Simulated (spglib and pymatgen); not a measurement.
# LuCo$_{4}$B in Cmmm

Space group Cmmm (No. 65); a = 5.0215 Å, b = 8.4693 Å, c = 6.7229 Å, α = 90.00°, β = 90.00°, γ = 90.00°

| atom | site | symmetry | x | y | z |
|---|---|---|---|---|---|
| Lu | 2d | mmm | 0.5000 | 0.5000 | 0.5000 |
| Lu | 2a | mmm | 0.0000 | 0.0000 | 0.0000 |
| Co | 4j | m2m | 0.5000 | 0.1709 | 0.5000 |
| Co | 8m | ..2 | 0.2500 | 0.2500 | 0.2125 |
| Co | 4l | mm2 | 0.0000 | 0.5000 | 0.2183 |
| B | 4i | m2m | 0.0000 | 0.3320 | 0.0000 |

All B atoms are moved by 0.15 Å along [001], the rest is kept.

**Question.** What space group results, and how do the sites split?

**Answer.** Orthorhombic, point group mm2 (order 4, from 8), Pearson symbol oS24. Geometry alone; nothing is said of energy. Sites in one of the equivalent settings:

Space group Cmm2 (No. 35); a = 5.0215 Å, b = 8.4693 Å, c = 6.7229 Å, α = β = γ = 90.00°

```json
[
 {"atom": "Lu", "site": "2a", "symmetry": "mm2", "x": "0.5000", "y": "0.5000", "z": "0.5000"},
 {"atom": "Lu", "site": "2a", "symmetry": "mm2", "x": "0.0000", "y": "0.0000", "z": "0.0000"},
 {"atom": "Co", "site": "4e", "symmetry": "m..", "x": "0.5000", "y": "0.1709", "z": "0.5000"},
 {"atom": "Co", "site": "4c", "symmetry": "..2", "x": "0.2500", "y": "0.2500", "z": "0.2125"},
 {"atom": "Co", "site": "4c", "symmetry": "..2", "x": "0.2500", "y": "0.2500", "z": "0.7875"},
 {"atom": "Co", "site": "2b", "symmetry": "mm2", "x": "0.0000", "y": "0.5000", "z": "0.2183"},
 {"atom": "Co", "site": "2b", "symmetry": "mm2", "x": "0.0000", "y": "0.5000", "z": "0.7817"},
 {"atom": "B", "site": "4e", "symmetry": "m..", "x": "0.0000", "y": "0.3320", "z": "0.0223"}
]
```

Coordinates from mp-1210782 of the Materials Project (computed, not measured). (spglib and pymatgen; tolerance 0.01 Å.)
